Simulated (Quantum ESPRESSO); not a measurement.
```
CELL_PARAMETERS angstrom
      5.99179     0.00000     0.00000
      0.00000     5.99179     0.00000
      0.00000     0.00000     5.81382
ATOMIC_POSITIONS crystal
  Ca 0.50000 0.00000 0.00000
  Ca 0.00000 0.50000 0.00000
  Ca 0.00000 0.00000 0.50000
  As 0.00000 0.00000 0.00000
  Br 0.00000 0.50000 0.50000
  Br 0.50000 0.00000 0.50000
  Br 0.50000 0.50000 0.00000
```
The cell was made here from a computed Materials Project entry: strained by -2 % along the cube axis and by +1 % across it, atoms relaxed (PBE without dispersion, pw.x of a modified build of Quantum ESPRESSO, symmetry kept). The parent is Ca3AsBr3 in Pm-3m; whether this form has been observed was not checked. Stability against distortions was not tested.

A lattice sum over point charges, one formal value an element (Ca +2, As -3, Br -1), with no Sternheimer factor, costs far less than a self-consistent run. Taken along the main axis of each site's self-consistent tensor, it gives:

```
site              V along that axis, point charges (a.u.)
----------------  ---------------------------------------
Ca1 (atoms 1, 2)                                   -0.028
Ca2 (atom 3)                                       -0.036
As (atom 4)                                         0.004
Br1 (atoms 5, 6)                                   -0.031
Br2 (atom 7)                                       -0.030
```

Question: How do the values of the PAW reconstruction of the field gradient on a scalar-relativistic PBE ground state (Quantum ESPRESSO, JTH datasets) compare?

Answer: 
| site | Vzz, PAW (a.u.) | PAW over point charges |
|---|---|---|
| Ca1 | -0.371 | 13 |
| Ca2 | -0.538 | 15 |
| As | -0.236 | -56 |
| Br1 | -1.232 | 40 |
| Br2 | -1.345 | 45 |
Along that axis the sign differs on As.  Cores are frozen. Against all-electron runs on small test molecules, this scheme's |Vzz| missed by −8 % on As, −5 % on Br. Ca had no test against all-electron runs.
